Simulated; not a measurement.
Species: sum formula HBOF, charge 0, multiplicity 2. It need not be the lowest isomer of its formula. 
Structure (B3LYP-D3(BJ)/def2-TZVP minimum search):
SMILES: O[B]F
```xyz
4

B     -0.2891     0.2478     0.3691
F     -0.9234    -0.5499    -0.4789
O      1.0299     0.4649     0.3508
H      1.5174    -0.0097    -0.3418
```
Charge 0, spin multiplicity 2.

Total electronic energies in hartree. Valence correlation only, unless marked. UHF or UKS for open shells. No spin-orbit coupling. Non-relativistic. CBS(X,Y): correlation extrapolated as X^-3; Hartree-Fock from the larger set (for Q and 5 zeta extrapolated as (X+1)exp(-9√X)).

```json
[
 {"level": "HF/cc-pVQZ", "program": "unnamed code", "energy (Eh)": "-199.71629"},
 {"level": "BLYP-D4/def2-TZVPD", "program": "unnamed code + dftd4", "energy (Eh)": "-200.61753"},
 {"level": "BLYP/def2-TZVPD", "program": "unnamed code", "energy (Eh)": "-200.61450"},
 {"level": "r2SCAN/def2-TZVPD", "program": "unnamed code", "energy (Eh)": "-200.54820"},
 {"level": "PBE0/6-31G*", "program": "unnamed code", "energy (Eh)": "-200.32658"},
 {"level": "BHLYP/def2-TZVPD", "program": "unnamed code", "energy (Eh)": "-200.55679"},
 {"level": "r2SCANh/def2-TZVPD", "program": "unnamed code", "energy (Eh)": "-200.53734"},
 {"level": "LC-wPBE-D3(BJ)/def2-TZVPD", "program": "unnamed code + dftd3", "energy (Eh)": "-200.51932"},
 {"level": "wB97X-V/def2-TZVPD", "program": "unnamed code", "energy (Eh)": "-200.56745"},
 {"level": "B2PLYP-D3(BJ)/def2-TZVPD", "program": "unnamed code + dftd3", "energy (Eh)": "-200.51732"},
 {"level": "B2PLYP-D4/def2-TZVPD", "program": "unnamed code + dftd4", "energy (Eh)": "-200.51722"},
 {"level": "MP2/CBS(cc-pVQZ,cc-pV5Z)", "program": "unnamed code", "energy (Eh)": "-200.3724"},
 {"level": "RI-MP2/CBS(cc-pVTZ,cc-pVQZ)", "program": "unnamed code", "energy (Eh)": "-200.3618"},
 {"level": "CCSD/6-31G", "program": "unnamed code", "energy (Eh)": "-199.82542"},
 {"level": "CCSD(T)/CBS(cc-pVQZ,cc-pV5Z)", "program": "unnamed code", "energy (Eh)": "-200.3888"}
]
```

Totals of different functionals don't rank their quality; only differences between species are comparable.
